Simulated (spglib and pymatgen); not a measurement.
```cif
data_Al4F2K8Nb22O40
_chemical_formula_sum 'K8 Al4 Nb22 O40 F2'
_space_group_name_H-M_alt 'I4/mmm'
_space_group_IT_number 139
_space_group_name_Hall '-I 4 2'
_cell_length_a 8.90774
_cell_length_b 8.90774
_cell_length_c 12.83663
_cell_angle_alpha 90.000
_cell_angle_beta 90.000
_cell_angle_gamma 90.000
loop_
_atom_site_label
_atom_site_type_symbol
_atom_site_symmetry_multiplicity
_atom_site_Wyckoff_symbol
_atom_site_fract_x
_atom_site_fract_y
_atom_site_fract_z
_atom_site_occupancy
K1 K 8 j 0.19250 0.50000 0.00000 1
Al1 Al 4 d 0.00000 0.50000 0.25000 1
Nb1 Nb 16 m 0.16140 0.16140 0.16250 1
Nb2 Nb 2 a 0.00000 0.00000 0.00000 1
Nb3 Nb 4 e 0.00000 0.00000 0.31530 1
O1 O 16 m 0.16530 0.16530 0.32520 1
O2 O 16 n 0.00000 0.33910 0.16630 1
O3 O 8 h 0.16970 0.16970 0.00000 1
F1 F 2 b 0.00000 0.00000 0.50000 1
```

Problem. Compute the powder pattern for Cu Kα radiation (λ = 1.54184 Å).

Solution. Simulated powder pattern, Cu Kα, λ = 1.54184 Å (kinematic, ideal powder, no thermal factors, no anomalous dispersion; the 30 strongest lines at most, above 1 %, up to 2θ = 90°):

```tsv
2θ (°)	d (Å)	I/Imax (%)	hkl
12.09	7.318	48	(101)
13.80	6.418	33	(002)
14.06	6.299	82	(110)
23.06	3.857	5.9	(103)
28.34	3.149	15	(220)
30.66	2.916	100	(213)
30.91	2.893	40	(301)
31.65	2.827	8.3	(222)
34.45	2.604	15	(204)
34.78	2.579	16	(312)
36.85	2.439	30	(303)
37.06	2.426	7.3	(321)
42.24	2.139	36	(006)+(323)
42.71	2.117	12	(314)
43.08	2.100	71	(330)
44.74	2.026	12	(116)
45.54	1.992	14	(420)
46.78	1.942	10	(305)
47.12	1.929	31	(413)+(206)
49.84	1.830	11	(404)
59.22	1.560	5.9	(307)
59.96	1.543	14	(523)+(406)
61.92	1.499	46	(336)
62.57	1.485	23	(600)
70.07	1.343	6.0	(219)
71.28	1.323	7.0	(543)
74.87	1.268	14	(633)+(446)
78.40	1.220	19	(606)+(703)
81.89	1.176	6.1	(723)+(626)
82.60	1.168	6.2	(3 1 10)
```

Structure: Materials Project mp-557200, relaxed with DFT. (spglib and pymatgen; tolerance 0.01 Å.)
